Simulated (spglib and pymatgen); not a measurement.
Cs2ScAgCl6 in Fm-3m

Space group Fm-3m (No. 225); a = 10.602 Å, b = 10.602 Å, c = 10.602 Å, α = 90.00°, β = 90.00°, γ = 90.00°

```csv
atom,site,symmetry,x,y,z
Cs,8c,-43m,0.2500,0.2500,0.2500
Sc,4a,m-3m,0.0000,0.0000,0.0000
Ag,4b,m-3m,0.5000,0.5000,0.5000
Cl,24e,4m.m,0.0000,0.0000,0.2369
```

**Question.** How many optical modes are there at Γ, of which symmetry, and which show in IR and Raman spectra?

**Answer.** Point group m-3m, 10 atoms in the primitive cell, 30 modes. Γ = A1g + Eg + T1g + 2T2g + 5T1u + T2u. Acoustic: T1u. IR active: 4T1u. Raman active: A1g + Eg + 2T2g. Silent: T1g + T2u. (Labels as in phonopy's character tables, standard setting.)

The structure is the DFT-relaxed one (GGA, GGA+U or r2SCAN) of Materials Project entry mp-1112622. By spglib and pymatgen, symprec 0.01 Å.
